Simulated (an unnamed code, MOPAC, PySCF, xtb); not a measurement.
Isomers of C2H2Cl2: 1 is Cl/C=C\Cl, 2 is C=C(Cl)Cl; one conformer of each (the lowest of an xTB search), B3LYP-D3(BJ)/def2-TZVP minima.
Isomer 1 (charge 0, multiplicity 1):
```xyz
6

Cl     1.72492     1.14267     0.05111
C      0.65085    -0.20103     0.01349
C     -0.67089    -0.11760    -0.01688
Cl    -1.56815     1.35055    -0.02454
H      1.14072    -1.16362     0.01619
H     -1.27745    -1.01097    -0.03936
```
Isomer 2 (charge 0, multiplicity 1, Z-matrix in Å and degrees):
```
C
C 1 1.3223
H 2 1.0797 1 120.43
H 2 1.0797 3 119.15 1 180.00
Cl 1 1.7316 2 122.87 3 180.00
Cl 1 1.7316 2 122.87 3 0.00
```

```json
[
 {"level": "PM6", "electronic energy of isomer 2 less that of isomer 1 (kcal/mol)": "-1.90", "minus CCSD(T)/CBS(cc-pV(T+d)Z, cc-pV(Q+d)Z)": "-3.11", "cost": "-"},
 {"level": "GFN1-xTB", "electronic energy of isomer 2 less that of isomer 1 (kcal/mol)": "-2.85", "minus CCSD(T)/CBS(cc-pV(T+d)Z, cc-pV(Q+d)Z)": "-4.06", "cost": "-"},
 {"level": "HF/3-21G", "electronic energy of isomer 2 less that of isomer 1 (kcal/mol)": "1.06", "minus CCSD(T)/CBS(cc-pV(T+d)Z, cc-pV(Q+d)Z)": "-0.15", "cost": "-"},
 {"level": "PBE-D3(BJ)/def2-TZVPP", "electronic energy of isomer 2 less that of isomer 1 (kcal/mol)": "1.26", "minus CCSD(T)/CBS(cc-pV(T+d)Z, cc-pV(Q+d)Z)": "0.04", "cost": "×1"},
 {"level": "BLYP-D3(BJ)/def2-TZVPP", "electronic energy of isomer 2 less that of isomer 1 (kcal/mol)": "1.18", "minus CCSD(T)/CBS(cc-pV(T+d)Z, cc-pV(Q+d)Z)": "-0.04", "cost": "×1"},
 {"level": "r2SCAN-D3(BJ)/def2-TZVPP", "electronic energy of isomer 2 less that of isomer 1 (kcal/mol)": "1.17", "minus CCSD(T)/CBS(cc-pV(T+d)Z, cc-pV(Q+d)Z)": "-0.04", "cost": "×2"},
 {"level": "r2SCAN-D4/def2-TZVPP", "electronic energy of isomer 2 less that of isomer 1 (kcal/mol)": "1.17", "minus CCSD(T)/CBS(cc-pV(T+d)Z, cc-pV(Q+d)Z)": "-0.04", "cost": "×2"},
 {"level": "B3LYP/def2-TZVPP", "electronic energy of isomer 2 less that of isomer 1 (kcal/mol)": "1.51", "minus CCSD(T)/CBS(cc-pV(T+d)Z, cc-pV(Q+d)Z)": "0.30", "cost": "×1"},
 {"level": "BHLYP/def2-TZVPP", "electronic energy of isomer 2 less that of isomer 1 (kcal/mol)": "1.79", "minus CCSD(T)/CBS(cc-pV(T+d)Z, cc-pV(Q+d)Z)": "0.57", "cost": "×1"},
 {"level": "M06-2X/6-31G*", "electronic energy of isomer 2 less that of isomer 1 (kcal/mol)": "1.94", "minus CCSD(T)/CBS(cc-pV(T+d)Z, cc-pV(Q+d)Z)": "0.72", "cost": "-"},
 {"level": "M06-2X/def2-TZVPP", "electronic energy of isomer 2 less that of isomer 1 (kcal/mol)": "1.56", "minus CCSD(T)/CBS(cc-pV(T+d)Z, cc-pV(Q+d)Z)": "0.34", "cost": "-"},
 {"level": "MP2/cc-pV(Q+d)Z", "electronic energy of isomer 2 less that of isomer 1 (kcal/mol)": "0.98", "minus CCSD(T)/CBS(cc-pV(T+d)Z, cc-pV(Q+d)Z)": "-0.24", "cost": "-"},
 {"level": "CCSD/cc-pV(D+d)Z", "electronic energy of isomer 2 less that of isomer 1 (kcal/mol)": "1.37", "minus CCSD(T)/CBS(cc-pV(T+d)Z, cc-pV(Q+d)Z)": "0.15", "cost": "-"},
 {"level": "CCSD(T)/CBS(cc-pV(T+d)Z, cc-pV(Q+d)Z)", "electronic energy of isomer 2 less that of isomer 1 (kcal/mol)": "1.21", "minus CCSD(T)/CBS(cc-pV(T+d)Z, cc-pV(Q+d)Z)": "0.00", "cost": "×70*"}
]
```

 The comparison column counts from a level with limits of its own.

The rows run from -2.85 (GFN1-xTB) to 1.94 kcal/mol (M06-2X/6-31G*). The 3 functionals in def2-TZVPP without D3 or D4 span 0.27, from B3LYP to BHLYP.

No zero-point or thermal terms.

Cores are frozen in the correlated methods. CBS: X⁻³ extrapolation of the correlation energy, Hartree–Fock from the larger set. Rows in 3-21G, 6-31G* carry no dispersion term and start afresh at each structure (6-31G* with six Cartesian d functions). The state that PM6 reach isn't checked.

Programs: unnamed code; MOPAC for PM6 (differences of heats of formation); PySCF for 3-21G rows, 6-31G* rows, M06-2X, the dispersion terms; xtb for the GFN methods. Values without a source in brackets are computed.

Costs are rough ratios of core time to PBE/def2-TZVPP (about 5 s over the structures, on one shared machine); a dash marks a level with no comparable run of its own. A star marks coupled-cluster runs past 200 virtual orbitals, where the program's memory plan changes under this machine's limit, so their costs aren't comparable with smaller runs.
